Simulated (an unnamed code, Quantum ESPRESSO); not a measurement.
# Ga2O2, 1 layer: biaxial strain by an ASE script, part 2 of 2

Wanted: deformation of the bands of Ga2O2, 1 layer, driven from Python.

Quantum ESPRESSO 7.5; plane-wave DFT, PBE, GBRV ultrasoft pseudopotentials; geometry by the unnamed code with PAW datasets.

So far: Set-up; Relaxation with the unnamed code.

## (3) Running the series

Under ESM bc1 levels count from the vacuum, or from the mean of the two vacuum levels where the sheet has a dipole, so band edges at unlike strains can be compared.

Level of this step: plane-wave DFT, PBE, GBRV ultrasoft pseudopotentials (Quantum ESPRESSO 7.5).

File run.py:

```python
import json
import numpy as np
from ase import Atoms
from ase.calculators.espresso import Espresso, EspressoProfile

profile = EspressoProfile(command='mpirun -n 4 pw.x -nk 4', pseudo_dir='../pseudo')
pseudopotentials = {'Ga': 'ga_pbe_v1.4.uspp.F.UPF', 'O': 'o_pbe_v1.2.uspp.F.UPF'}
system = {'ecutwfc': 40, 'ecutrho': 200, 'occupations': 'smearing', 'smearing': 'fd', 'degauss': 0.002}


def calculator(name, kpts, **extra):
    data = dict(control=dict(tprnfor=True, verbosity='high', disk_io='none'),
                system=system | extra,
                electrons=dict(conv_thr=1e-09, mixing_beta=0.4, mixing_mode='plain',
                               electron_maxstep=100))
    return Espresso(profile=profile, directory=name, pseudopotentials=pseudopotentials, kpts=kpts, input_data=data)


def centre(atoms):
    z = atoms.positions[:, 2]
    atoms.positions[:, 2] -= (z.max() + z.min()) / 2  # ESM wants the slab about z = 0
    return atoms

sheet = Atoms(
    ['O', 'Ga', 'Ga', 'O'],
    scaled_positions=[
        [0.3333333333, 0.6666666667, 0.3960459127],
        [0.0000000000, 0.0000000000, 0.4344390507],
        [0.0000000000, 0.0000000000, 0.5655608617],
        [0.3333333333, 0.6666666667, 0.6039541749]],
    cell=[
        [3.098492285847, 0.000000000000, 0.000000000000],
        [-1.549246142924, 2.683373032974, 0.000000000000],
        [0.000000000000, 0.000000000000, 19.099832859100]],
    pbc=True)

rows = []
for strain in [-0.03, -0.015, 0.0, 0.015, 0.03]:
    atoms = sheet.copy()
    atoms.set_cell(sheet.cell.array * [[1 + strain], [1 + strain], [1]], scale_atoms=True)
    atoms = centre(atoms)
    atoms.calc = calculator(f's{strain:+.3f}', (18, 18, 1), assume_isolated='esm', esm_bc='bc1', nbnd=29)
    energy = atoms.get_potential_energy()
    levels = np.array([atoms.calc.get_eigenvalues(kpt=i) for i in range(len(atoms.calc.get_ibz_k_points()))])
    top, bottom = levels[:, 24].max(), levels[:, 25].min()
    direct = (levels[:, 25] - levels[:, 24]).min()
    rows.append([strain, energy, top, bottom, direct])
    print(f'strain {strain:+.3f}: E = {energy:.5f} eV, valence top {top:.3f}, conduction bottom {bottom:.3f}, '
          f'gap {bottom - top:.3f}, least direct gap {direct:.3f} eV')

x, energy, top, bottom, direct = np.array(rows).T
area = np.linalg.norm(np.cross(*sheet.cell[:2]))
stiffness = np.polyfit(x, energy, 2)[0] / area * 16.0218  # C11 + C12, heights clamped
print(f'valence and conduction edges move by {np.polyfit(x, top, 1)[0]:.2f} and {np.polyfit(x, bottom, 1)[0]:.2f} eV per unit biaxial strain')
print(f'C11 + C12 with clamped heights: {stiffness:.1f} N/m')
json.dump(dict(rows=rows, stiffness=stiffness), open('result.json', 'w'))
```

On the command line:

```console
$ OMP_NUM_THREADS=1 python run.py
```

The log of the run:

```text
strain -0.030: E = -12182.52166 eV, valence top -6.718, conduction bottom -4.946, gap 1.772, least direct gap 2.636 eV
strain -0.015: E = -12182.62702 eV, valence top -6.835, conduction bottom -5.143, gap 1.692, least direct gap 2.410 eV
strain +0.000: E = -12182.66473 eV, valence top -6.942, conduction bottom -5.335, gap 1.607, least direct gap 2.193 eV
strain +0.015: E = -12182.64358 eV, valence top -6.968, conduction bottom -5.522, gap 1.446, least direct gap 1.987 eV
strain +0.030: E = -12182.57136 eV, valence top -6.981, conduction bottom -5.702, gap 1.278, least direct gap 1.792 eV
valence and conduction edges move by -4.38 and -12.61 eV per unit biaxial strain
C11 + C12 with clamped heights: 253.3 N/m
```

The input that ASE wrote for the first run, and its log:

```
&CONTROL
   verbosity        = 'high'
   tprnfor          = .true.
   disk_io          = 'none'
   pseudo_dir       = '../pseudo'
/
&SYSTEM
   nbnd             = 29
   ecutwfc          = 40
   ecutrho          = 200
   occupations      = 'smearing'
   degauss          = 0.002
   smearing         = 'fd'
   assume_isolated  = 'esm'
   esm_bc           = 'bc1'
   ntyp             = 2
   nat              = 4
   ibrav            = 0
/
&ELECTRONS
   electron_maxstep = 100
   conv_thr         = 1e-09
   mixing_mode      = 'plain'
   mixing_beta      = 0.4
/
&IONS
/
&CELL
/
&FCP
/
&RISM
/
ATOMIC_SPECIES
O 15.999 o_pbe_v1.2.uspp.F.UPF
Ga 69.723 ga_pbe_v1.4.uspp.F.UPF

K_POINTS automatic
18 18 1  0 0 0

CELL_PARAMETERS angstrom
3.00553751727159 0.00000000000000 0.00000000000000
-1.50276875863628 2.60287184198478 0.00000000000000
0.00000000000000 0.00000000000000 19.09983285910000

ATOMIC_POSITIONS angstrom
O -0.0000000002 1.7352478947 -1.9855065290  
Ga 0.0000000000 0.0000000000 -1.2522040103  
Ga 0.0000000000 0.0000000000 1.2522006640  
O -0.0000000002 1.7352478947 1.9855065290
```

```text
Program PWSCF v.7.5 starts
[citation notice left out]

     Parallel version (MPI & OpenMP), running on       4 processor cores
     Number of MPI processes:                 4
     Threads/MPI process:                     1

     MPI processes distributed on     1 nodes
[... 1 line left out ...]

Warning: card &CELL ignored
Warning: card &FCP ignored
Warning: card &RISM ignored

     Current dimensions of program PWSCF are:
     Max number of different atomic species (ntypx) = 10
     Max number of k-points (npk) =  40000
     Max angular momentum in pseudopotentials (lmaxx) =  4
     Message from routine setup:
     using ibrav=0 with symmetry is DISCOURAGED, use correct ibrav instead

     K-points division:     npool     =       4
     Subspace diagonalization in iterative solution of the eigenvalue problem:
     a serial algorithm will be used

     G-vector sticks info
     --------------------
     sticks:   dense  smooth     PW     G-vecs:    dense   smooth      PW
     Sum         439     361    109                48109    34609    5961

     Using Slab Decomposition

     bravais-lattice index     =            0
     lattice parameter (alat)  =       5.6796  a.u.
     unit-cell volume          =    1008.3263 (a.u.)^3
     number of atoms/cell      =            4
     number of atomic types    =            2
     number of electrons       =        50.00
     number of Kohn-Sham states=           29
     kinetic-energy cutoff     =      40.0000  Ry
     charge density cutoff     =     200.0000  Ry
     scf convergence threshold =      1.0E-09
     mixing beta               =       0.4000
     number of iterations used =            8  plain     mixing
     Exchange-correlation=  SLA  PW   PBX  PBC
                           (   1   4   3   4   0   0   0)

     Effective Screening Medium Method
     =================================
     Boundary Conditions: Vacuum-Slab-Vacuum
     total charge in unit cell        =   0.0000
     grid points for fit at edges     =        4

[... 10 lines left out ...]
     PseudoPot. # 1 for O  read from file:
     ../pseudo/o_pbe_v1.2.uspp.F.UPF
     Pseudo is Ultrasoft + core correction, Zval =  6.0
     Generated by new atomic code, or converted to UPF format
     Using radial grid of  737 points,  5 beta functions with:
                l(1) =   0
                l(2) =   0
                l(3) =   1
                l(4) =   1
                l(5) =   2
     Q(r) pseudized with  8 coefficients,  rinner =    0.900   0.900   0.900
                                                       0.900   0.900

     PseudoPot. # 2 for Ga read from file:
     ../pseudo/ga_pbe_v1.4.uspp.F.UPF
     Pseudo is Ultrasoft + core correction, Zval = 19.0
     Generated by new atomic code, or converted to UPF format
     Using radial grid of  871 points,  6 beta functions with:
                l(1) =   0
                l(2) =   0
[... 921 lines left out ...]
     estimated scf accuracy    <          9.2E-10 Ry
     smearing contrib. (-TS)   =      -0.00000000 Ry
     internal energy E=F+TS    =    -895.39890505 Ry

     The total energy is F=E-TS. E is the sum of the following terms:
     one-electron contribution =    3001.61491533 Ry
     hartree contribution      =   -1505.68996148 Ry
     xc contribution           =    -111.98029178 Ry
     ewald contribution        =   -2279.34356712 Ry

     convergence has been achieved in  18 iterations

     negative rho (up, down):  3.990E-04 0.000E+00

     Forces acting on atoms (cartesian axes, Ry/au):

     atom    1 type  1   force =     0.00000000    0.00000000   -0.02747885
     atom    2 type  2   force =    -0.00000000    0.00000000    0.02691594
     atom    3 type  2   force =     0.00000000    0.00000000   -0.02691594
     atom    4 type  1   force =     0.00000000    0.00000000    0.02747885
     The non-local contrib.  to forces
     atom    1 type  1   force =     0.00000000    0.00000000    0.98699687
     atom    2 type  2   force =     0.00000000   -0.00000000   -0.57390484
     atom    3 type  2   force =     0.00000000    0.00000000    0.57390484
     atom    4 type  1   force =     0.00000000   -0.00000000   -0.98699687
     The ionic contribution  to forces
     atom    1 type  1   force =     0.00000000   -0.00000000 -101.09009066
     atom    2 type  2   force =    -0.00000000    0.00000000 -182.27070619
     atom    3 type  2   force =    -0.00000000    0.00000000  182.27059892
     atom    4 type  1   force =     0.00000000   -0.00000000  101.09019792
     The local contribution  to forces
     atom    1 type  1   force =     0.00000001   -0.00000000  100.08112260
     atom    2 type  2   force =    -0.00000000   -0.00000000  182.87337016
     atom    3 type  2   force =    -0.00000000   -0.00000000 -182.86920786
     atom    4 type  1   force =     0.00000001   -0.00000000 -100.08112090
     The core correction contribution to forces
     atom    1 type  1   force =     0.00000000   -0.00000000   -0.00543417
     atom    2 type  2   force =     0.00000000   -0.00000000   -0.00004674
     atom    3 type  2   force =     0.00000000   -0.00000000    0.00012416
     atom    4 type  1   force =     0.00000000   -0.00000000    0.00543417
     The Hubbard contrib.    to forces
     atom    1 type  1   force =     0.00000000    0.00000000    0.00000000
     atom    2 type  2   force =     0.00000000    0.00000000    0.00000000
     atom    3 type  2   force =     0.00000000    0.00000000    0.00000000
     atom    4 type  1   force =     0.00000000    0.00000000    0.00000000
     The SCF correction term to forces
     atom    1 type  1   force =    -0.00000000    0.00000000   -0.00001900
     atom    2 type  2   force =    -0.00000000   -0.00000000    0.00026975
     atom    3 type  2   force =    -0.00000000   -0.00000000   -0.00026981
     atom    4 type  1   force =    -0.00000000    0.00000000    0.00001900

     Total force =     0.054398     Total SCF correction =     0.000382
     Message from routine punch:
     Nothing written, as per user request (disk_io='none')

[... 1 line left out ...]

[... 1 line left out ...]

[... 1 line left out ...]

[... 3 lines left out ...]

[... 1 line left out ...]

[... 2 lines left out ...]

[... 1 line left out ...]

[... 1 line left out ...]

=------------------------------------------------------------------------------=
   JOB DONE.
=------------------------------------------------------------------------------=
```

Read from the output:

| Quantity | Value |
| --- | --- |
| biaxial stiffness | 253.3 N/m |

Table of band edge from the vacuum level by biaxial strain:

```tsv
biaxial strain (%)	valence top (eV)	conduction bottom (eV)
-3.00	-6.72	-4.95
-1.50	-6.83	-5.14
0.00	-6.94	-5.34
1.50	-6.97	-5.52
3.00	-6.98	-5.70
```

The gap by biaxial strain:

```tsv
biaxial strain (%)	on the mesh (eV)	least direct (eV)
-3.00	1.77	2.64
-1.50	1.69	2.41
0.00	1.61	2.19
1.50	1.45	1.99
3.00	1.28	1.79
```

Table of energy over the lowest by biaxial strain:

```tsv
biaxial strain (%)	energy over the lowest (meV)
-3.00	143
-1.50	37.7
0.00	0
1.50	21.2
3.00	93.4
```

## (4) Running the series: LDA, GBRV ultrasoft

Level of this step: plane-wave DFT, LDA, GBRV ultrasoft pseudopotentials (Quantum ESPRESSO 7.5).

run.py, as its differences from the input of step 3:

```diff
@@ -6,3 +6,3 @@
 profile = EspressoProfile(command='mpirun -n 4 pw.x -nk 4', pseudo_dir='../pseudo')
-pseudopotentials = {'Ga': 'ga_pbe_v1.4.uspp.F.UPF', 'O': 'o_pbe_v1.2.uspp.F.UPF'}
+pseudopotentials = {'Ga': 'ga_lda_v1.4.uspp.F.UPF', 'O': 'o_lda_v1.2.uspp.F.UPF'}
 system = {'ecutwfc': 40, 'ecutrho': 200, 'occupations': 'smearing', 'smearing': 'fd', 'degauss': 0.002}
```

On the command line:

```console
$ OMP_NUM_THREADS=1 python run.py
```

The log of the run:

```text
strain -0.030: E = -12172.34939 eV, valence top -7.110, conduction bottom -5.418, gap 1.692, least direct gap 2.534 eV
strain -0.015: E = -12172.34791 eV, valence top -7.222, conduction bottom -5.616, gap 1.606, least direct gap 2.307 eV
strain +0.000: E = -12172.28356 eV, valence top -7.309, conduction bottom -5.809, gap 1.500, least direct gap 2.091 eV
strain +0.015: E = -12172.16448 eV, valence top -7.324, conduction bottom -5.997, gap 1.327, least direct gap 1.885 eV
strain +0.030: E = -12171.99873 eV, valence top -7.333, conduction bottom -6.177, gap 1.156, least direct gap 1.692 eV
valence and conduction edges move by -3.66 and -12.66 eV per unit biaxial strain
C11 + C12 with clamped heights: 234.4 N/m
```

Numbers from this step:

| Item | Value |
| --- | --- |
| biaxial stiffness | 234.4 N/m |

Table of band edge from the vacuum level by biaxial strain:

```tsv
biaxial strain (%)	valence top (eV)	conduction bottom (eV)
-3.00	-7.11	-5.42
-1.50	-7.22	-5.62
0.00	-7.31	-5.81
1.50	-7.32	-6.00
3.00	-7.33	-6.18
```

Gap against biaxial strain:

```tsv
biaxial strain (%)	on the mesh (eV)	least direct (eV)
-3.00	1.69	2.53
-1.50	1.61	2.31
0.00	1.50	2.09
1.50	1.33	1.89
3.00	1.16	1.69
```

Table of energy over the lowest by biaxial strain:

```tsv
biaxial strain (%)	energy over the lowest (meV)
-3.00	0
-1.50	1.48
0.00	65.8
1.50	185
3.00	351
```

## (5) A check by hand

Under equal strain ε in the plane, E = A (C11 + C12) ε². From the points at ±1.5 %: d²E/dε² = (37.71 + 21.15 − 2 × 0.00) meV / 0.015² = 262 eV, and 262/(2 × 8.314 Å²) × 16.02 = 252 N/m.

## (6) Results

| Item | Value |
| --- | --- |
| C11 + C12, heights clamped, PBE, GBRV ultrasoft | 253 N/m |
| gap on the mesh at zero strain, PBE, GBRV ultrasoft | 1.61 eV |
| valence top below the vacuum at zero strain, PBE, GBRV ultrasoft | 6.94 eV |
| shift of the conduction bottom per unit biaxial strain, PBE, GBRV ultrasoft | -12.6 eV |
| C11 + C12, heights clamped, LDA, GBRV ultrasoft | 234 N/m |
| gap on the mesh at zero strain, LDA, GBRV ultrasoft | 1.50 eV |
| valence top below the vacuum at zero strain, LDA, GBRV ultrasoft | 7.31 eV |
| shift of the conduction bottom per unit biaxial strain, LDA, GBRV ultrasoft | -12.7 eV |

The sheet's biaxial stiffness comes to 253 N/m and its gap at zero strain to 1.61 eV (PBE, GBRV ultrasoft). From −3 % to +3 % the gap on the mesh goes from 1.77 to 1.28 eV; it is indirect at every strain. The valence top bends along the series, so the script's straight-line slope describes it poorly. Heights are clamped under strain, which makes a sheet with several atomic planes too stiff. Zero strain is the PBE cell; under LDA the energy is lowest near -2.4 %, so its stiffness is taken away from its own minimum. Semilocal gaps are too small. Spin-orbit coupling is left out; depending on the atoms that carry the levels of interest, it can split and shift them by some tens of meV.

[Logs are printed without paths, hosts, clocks, repeated set-up lines and the standing remarks that a program may print on its own settings, such as how far it seeks lower states.]

[Hosts, paths, dates, database ids (printed as entryN), source tags and the programs' standing remarks are cut or masked in the printed files.]

[Maps of the electrostatic potential energy from the unnamed code leave out the sawtooth potential of an applied field or a dipole correction, so their vacuum need not be flat; planar profiles and work functions include it.]
